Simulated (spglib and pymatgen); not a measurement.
Simulated powder pattern, Cu Kα, λ = 1.54184 Å (kinematic, ideal powder, no thermal factors, no anomalous dispersion; the 14 strongest lines at most, above 1 %, up to 2θ = 90°):

```json
[
 {"2θ (°)": "17.52", "I/Imax (%)": "100"},
 {"2θ (°)": "24.88", "I/Imax (%)": "32"},
 {"2θ (°)": "25.11", "I/Imax (%)": "81"},
 {"2θ (°)": "35.47", "I/Imax (%)": "19"},
 {"2θ (°)": "35.64", "I/Imax (%)": "84"},
 {"2θ (°)": "39.83", "I/Imax (%)": "34"},
 {"2θ (°)": "43.96", "I/Imax (%)": "43"},
 {"2θ (°)": "48.07", "I/Imax (%)": "15"},
 {"2θ (°)": "51.04", "I/Imax (%)": "24"},
 {"2θ (°)": "51.17", "I/Imax (%)": "62"},
 {"2θ (°)": "51.55", "I/Imax (%)": "35"},
 {"2θ (°)": "61.14", "I/Imax (%)": "17"},
 {"2θ (°)": "69.60", "I/Imax (%)": "16"},
 {"2θ (°)": "86.77", "I/Imax (%)": "13"}
]
```

Problem. Which structure gives this pattern?
(A) Be12Co, I4/mmm (No. 139), a = b = 7.1574 Å, c = 4.0820 Å, α = β = γ = 90.00°
(B) CoSi2, Fm-3m (No. 225), a = b = c = 5.3128 Å, α = β = γ = 90.00°
(C) CoGe, C2/m (No. 12), a = 11.6259 Å, b = 3.7103 Å, c = 4.8720 Å, α = γ = 90.00°, β = 99.50°
(D) CoSi, P2₁3 (No. 198), a = b = c = 4.3831 Å, α = β = γ = 90.00°

Solution. A, Be12Co, I4/mmm (No. 139), a = b = 7.1574 Å, c = 4.0820 Å, α = β = γ = 90.00°

Other candidates: CoSi2, DFT-relaxed, Materials Project mp-2379; CoSi, DFT-relaxed, Materials Project mp-7577; CoGe, DFT-relaxed, Materials Project mp-21237.

Coordinates from mp-1104193 of the Materials Project (computed, not measured). Worked out with spglib and pymatgen to 0.01 Å.
